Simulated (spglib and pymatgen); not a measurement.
Space group Pnma (No. 62); a = 6.8567 Å, b = 4.3839 Å, c = 7.7009 Å, α = 90.00°, β = 90.00°, γ = 90.00°

| atom | site | symmetry | x | y | z |
|---|---|---|---|---|---|
| Ho | 4c | .m. | 0.0288 | 0.2500 | 0.6811 |
| Al | 4c | .m. | 0.1435 | 0.2500 | 0.0636 |
| Pt | 4c | .m. | 0.2718 | 0.2500 | 0.3826 |

In the conventional cell, repeated periodically, the Ho atom at (0.0288, 0.2500, 0.6811) of the first cell is replaced by Sc; no atom relaxes.

### Question
Give the symmetry of the changed crystal and its independent sites.

### Answer
Monoclinic, point group m (order 2, from 8), Pearson symbol mP12. Geometry alone; nothing is said of energy. Sites in one of the equivalent settings:

Space group Pm (No. 6); a = 6.8567 Å, b = 4.3839 Å, c = 7.7009 Å, α = 90.00°, β = 90.00°, γ = 90.00°

```csv
atom,site,symmetry,x,y,z
Sc,1a,m,0.0288,0.0000,0.6811
Ho,1b,m,0.9712,0.5000,0.3189
Ho,1b,m,0.4712,0.5000,0.1811
Ho,1a,m,0.5288,0.0000,0.8189
Al,1a,m,0.1435,0.0000,0.0636
Al,1b,m,0.8565,0.5000,0.9364
Al,1b,m,0.3565,0.5000,0.5636
Al,1a,m,0.6435,0.0000,0.4364
Pt,1a,m,0.2718,0.0000,0.3826
Pt,1b,m,0.7282,0.5000,0.6174
Pt,1b,m,0.2282,0.5000,0.8826
Pt,1a,m,0.7718,0.0000,0.1174
```

Structure: Materials Project mp-1103032, relaxed with DFT. Worked out with spglib and pymatgen to 0.01 Å.
